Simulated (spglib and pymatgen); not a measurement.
Space group I4/mmm (No. 139); a = 7.698 Å, b = 7.698 Å, c = 8.662 Å, α = 90.00°, β = 90.00°, γ = 90.00°

| atom | site | symmetry | x | y | z |
|---|---|---|---|---|---|
| Pr | 4e | 4mm | 0.0000 | 0.0000 | 0.2063 |
| Pr | 4d | -4m2 | 0.0000 | 0.5000 | 0.2500 |
| Ni | 8j | m2m. | 0.0000 | 0.2267 | 0.5000 |
| B | 16l | m.. | 0.1130 | 0.2771 | 0.0000 |
| B | 16m | ..m | 0.2651 | 0.2651 | 0.1510 |

Q: Describe the stacking of atomic layers parallel to (110) and the surface mesh of an ideal cut.

A: Surface mesh 6.956 Å × 6.956 Å, angle 103.0°, area 47.15 Å². The stacking repeats (up to a lateral shift) every 5.443 Å. Layers (atoms within 0.1 Å grouped), per mesh:

| layer | height (Å) | atoms | gap to next (Å) |
|---|---|---|---|
| 1 | 0.00 | B4 Pr2 | 0.89 |
| 2 | 0.89 | B2 | 0.34 |
| 3 | 1.23 | Ni2 | 0.89 |
| 4 | 2.12 | B2 | 0.43 |
| 5 | 2.56 | B2 | 0.16 |
| 6 | 2.72 | Pr2 | 0.16 |
| 7 | 2.89 | B2 | 0.43 |
| 8 | 3.32 | B2 | 0.89 |
| 9 | 4.21 | Ni2 | 0.34 |
| 10 | 4.55 | B2 | 0.89 |

Coordinates from mp-861608 of the Materials Project (computed, not measured). By spglib and pymatgen, symprec 0.01 Å.
